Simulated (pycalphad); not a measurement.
Computed with pycalphad from the COST 507 light-alloy database (1999), at 1 atm. The data set is of 1999 and partly superseded. Amounts are mole fractions of atoms.

Question: Give the equilibrium state of Mn-4.5Ti (at.%) at 837 °C.

Answer: CBCC_A12, fraction 0.678, with 5.2 Ti at.%; CUB_A13, fraction 0.322, with 3.0 Ti at.%.

CBCC_A12 is α-Mn; CUB_A13 is β-Mn.
